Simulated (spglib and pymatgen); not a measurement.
EuAgSb: a form to analyse

```cif
data_Ag2Eu2Sb2
_chemical_formula_sum 'Eu2 Ag2 Sb2'
_space_group_name_H-M_alt 'P63/mmc'
_space_group_IT_number 194
_space_group_name_Hall '-P 6c 2c'
_cell_length_a 4.76001
_cell_length_b 4.76001
_cell_length_c 8.30115
_cell_angle_alpha 90.000
_cell_angle_beta 90.000
_cell_angle_gamma 120.000
loop_
_atom_site_label
_atom_site_type_symbol
_atom_site_symmetry_multiplicity
_atom_site_Wyckoff_symbol
_atom_site_fract_x
_atom_site_fract_y
_atom_site_fract_z
_atom_site_occupancy
Eu1 Eu 2 a 0.00000 0.00000 0.00000 1
Ag1 Ag 2 d 0.66667 0.33333 0.25000 1
Sb1 Sb 2 c 0.33333 0.66667 0.25000 1
```

Task: Which lines does a powder of this crystal give with Ag Kα radiation (λ = 0.560885 Å)?

Result: Simulated powder pattern, Ag Kα, λ = 0.560885 Å (kinematic, ideal powder, no thermal factors, no anomalous dispersion; the 30 strongest lines at most, above 1 %, up to 2θ = 30°):

```csv
2θ (°),I/Imax (%),hkl
7.75,3.7,(0002)
7.80,1.8,(1 0 -1 0)
11.00,100,(1 0 -1 2)
13.53,61,(1 1 -2 0)
15.53,14,(0004)
15.61,3.4,(1 1 -2 2)
17.48,29,(2 0 -2 2)
20.66,37,(1 1 -2 4)
22.17,29,(2 1 -3 2)
23.55,12,(3 0 -3 0)
24.69,10,(1 0 -1 6)
27.26,7.7,(2 2 -4 0)
28.26,6.8,(2 0 -2 6)
28.34,14,(3 0 -3 4)
29.48,12,(3 1 -4 2)
```

The structure is the DFT-relaxed one (GGA, GGA+U or r2SCAN) of Materials Project entry mp-22707. By spglib and pymatgen, symprec 0.01 Å.
